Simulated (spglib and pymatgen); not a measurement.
```yaml
crystal:
  lattice:
    - [7.73889, 0.00000, 0.00000]
    - [0.00000, 4.19836, 0.00000]
    - [0.00000, 0.00000, 16.12556]
  atoms:
    - { symbol: Ce, position: [0.73679, 0.25000, 0.97544] }
    - { symbol: Ce, position: [0.26321, 0.75000, 0.02456] }
    - { symbol: Ce, position: [0.76321, 0.75000, 0.47544] }
    - { symbol: Ce, position: [0.23679, 0.25000, 0.52456] }
    - { symbol: Ce, position: [0.39886, 0.75000, 0.29541] }
    - { symbol: Ce, position: [0.60114, 0.25000, 0.70459] }
    - { symbol: Ce, position: [0.10114, 0.25000, 0.79541] }
    - { symbol: Ce, position: [0.89886, 0.75000, 0.20459] }
    - { symbol: P, position: [0.88445, 0.25000, 0.58825] }
    - { symbol: P, position: [0.11555, 0.75000, 0.41175] }
    - { symbol: P, position: [0.61555, 0.75000, 0.08825] }
    - { symbol: P, position: [0.38445, 0.25000, 0.91175] }
    - { symbol: P, position: [0.20238, 0.25000, 0.20082] }
    - { symbol: P, position: [0.79762, 0.75000, 0.79918] }
    - { symbol: P, position: [0.29762, 0.75000, 0.70082] }
    - { symbol: P, position: [0.70238, 0.25000, 0.29918] }
    - { symbol: P, position: [0.03085, 0.25000, 0.09409] }
    - { symbol: P, position: [0.96915, 0.75000, 0.90591] }
    - { symbol: P, position: [0.46915, 0.75000, 0.59409] }
    - { symbol: P, position: [0.53085, 0.25000, 0.40591] }
    - { symbol: Au, position: [0.50910, 0.25000, 0.14987] }
    - { symbol: Au, position: [0.49090, 0.75000, 0.85013] }
    - { symbol: Au, position: [0.99090, 0.75000, 0.64987] }
    - { symbol: Au, position: [0.00910, 0.25000, 0.35013] }
```

Problem. Give the reciprocal lattice vectors (with 2π) and the volume of the Brillouin zone.

Solution. rows in 1/Å:
```
0.8119  0.0000  0.0000
0.0000  1.4966  0.0000
0.0000  0.0000  0.3896
```

Zone volume 0.4734 Å⁻³.

Problem. How many irreducible k-points remain of a Γ-centred 6×10×3 mesh, with time reversal?

Solution. 48 of 180.

Coordinates from mp-628664 of the Materials Project (computed, not measured). By spglib and pymatgen, symprec 0.01 Å.
